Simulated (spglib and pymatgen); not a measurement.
# NiPS3 in C2/m

Space group C2/m (No. 12); a = 5.820 Å, b = 10.084 Å, c = 6.896 Å, α = γ = 90.00°, β = 106.22°

```tsv
atom	site	symmetry	x	y	z
Ni	4g	2	0.0000	0.3331	0.0000
P	4i	m	0.0552	0.0000	0.1649
S	8j	1	0.2492	0.1729	0.2292
S	4i	m	0.2305	0.5000	0.2294
```

### Question
List all atoms of the conventional cell.

### Answer
20 atoms, in fractional coordinates:

```
atom       x       y       z
----  ------  ------  ------
Ni    0.0000  0.3331  0.0000
Ni    0.0000  0.6669  0.0000
Ni    0.5000  0.1669  0.0000
Ni    0.5000  0.8331  0.0000
P     0.0552  0.0000  0.1649
P     0.4448  0.5000  0.8351
P     0.5552  0.5000  0.1649
P     0.9448  0.0000  0.8351
S     0.2492  0.1729  0.2292
S     0.2492  0.8271  0.2292
S     0.2508  0.3271  0.7708
S     0.2508  0.6729  0.7708
S     0.7492  0.3271  0.2292
S     0.7492  0.6729  0.2292
S     0.7508  0.1729  0.7708
S     0.7508  0.8271  0.7708
S     0.2305  0.5000  0.2294
S     0.2695  0.0000  0.7706
S     0.7305  0.0000  0.2294
S     0.7695  0.5000  0.7706
```

Coordinates from mp-676040 of the Materials Project (computed, not measured). (spglib and pymatgen; tolerance 0.01 Å.)
